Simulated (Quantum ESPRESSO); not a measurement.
Field gradients of Cs₃TlBr₆ from the PAW reconstruction of the field gradient on a scalar-relativistic PBE ground state (a modified build of Quantum ESPRESSO, JTH datasets). The input of pw.x:

```
&CONTROL
  calculation = 'scf'
  prefix = 'x'
  pseudo_dir = './pseudo'
  outdir = './out'
  tprnfor = .true.
/
&SYSTEM
  ibrav = 0
  nat = 10
  ntyp = 3
  ecutwfc = 40
  ecutrho = 160
  occupations = 'fixed'
  nbnd = 45
/
&ELECTRONS
  conv_thr = 1e-11
/
ATOMIC_SPECIES
Cs 132.905 Cs.GGA_PBE-JTH.UPF
Tl 204.380 Tl.GGA_PBE-JTH.UPF
Br 79.904 Br.GGA_PBE-JTH.UPF
CELL_PARAMETERS angstrom
    0.000000000000     6.185145000000     6.185145000000
    6.185145000000     0.000000000000     6.185145000000
    6.185145000000     6.185145000000     0.000000000000
ATOMIC_POSITIONS crystal
Cs     0.750000000000     0.750000000000     0.750000000000
Cs     0.250000000000     0.250000000000     0.250000000000
Cs     0.500000000000     0.500000000000     0.500000000000
Tl     0.000000000000     0.000000000000     0.000000000000
Br     0.774840000000     0.225160000000     0.225160000000
Br     0.225160000000     0.774840000000     0.774840000000
Br     0.225160000000     0.774840000000     0.225160000000
Br     0.774840000000     0.225160000000     0.774840000000
Br     0.225160000000     0.225160000000     0.774840000000
Br     0.774840000000     0.774840000000     0.225160000000
K_POINTS automatic
3 3 3 0 0 0
```
The cell comes from the Materials Project (a computed structure). It is Cs3TlBr6 in Fm-3m; whether this form has been observed was not checked. Stability against distortions was not tested.

Vzz is the sum of three terms, each taken along its main axis: the smooth valence density, the ions (nucleus and frozen core) with the augmentation charges of all other spheres, and the all-electron minus smooth density in the atom's own sphere. The split hangs on the datasets.  Cores are frozen. Against all-electron runs on small test molecules, this scheme's |Vzz| missed by −5 % on Br.

| site | smooth valence density | ions and other spheres | own sphere | Vzz (a.u.) |
|---|---|---|---|---|
| Br (atoms 5, 6, 7, 8, 9, 10) | -0.065 | 0.139 | … | … |

Complete the blanks.


- Br (atoms 5, 6, 7, 8, 9, 10), own sphere: 2.768
- Br (atoms 5, 6, 7, 8, 9, 10), Vzz (a.u.): 2.842
